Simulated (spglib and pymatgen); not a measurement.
Rb$_{2}$NaScF$_{6}$: one structure

```yaml
crystal:
  lattice:
    - [0.00000, 4.37453, 4.37453]
    - [4.37453, 0.00000, 4.37453]
    - [4.37453, 4.37453, 0.00000]
  atoms:
    - { symbol: Rb, position: [0.75000, 0.75000, 0.75000] }
    - { symbol: Rb, position: [0.25000, 0.25000, 0.25000] }
    - { symbol: Na, position: [0.50000, 0.50000, 0.50000] }
    - { symbol: Sc, position: [0.00000, 0.00000, 0.00000] }
    - { symbol: F, position: [0.76677, 0.23323, 0.23323] }
    - { symbol: F, position: [0.23323, 0.76677, 0.76677] }
    - { symbol: F, position: [0.23323, 0.76677, 0.23323] }
    - { symbol: F, position: [0.76677, 0.23323, 0.76677] }
    - { symbol: F, position: [0.23323, 0.23323, 0.76677] }
    - { symbol: F, position: [0.76677, 0.76677, 0.23323] }
```

**Question.** Give the reciprocal lattice vectors (with 2π) and the volume of the Brillouin zone.

**Answer.** rows in 1/Å:
```
-0.7182   0.7182   0.7182
 0.7182  -0.7182   0.7182
 0.7182   0.7182  -0.7182
```

Zone volume 1.482 Å⁻³.

**Question.** How many irreducible k-points remain of a Γ-centred 5×5×5 mesh, with time reversal?

**Answer.** 10 of 125.

The structure is the DFT-relaxed one (GGA, GGA+U or r2SCAN) of Materials Project entry mp-1113669. By spglib and pymatgen, symprec 0.01 Å.
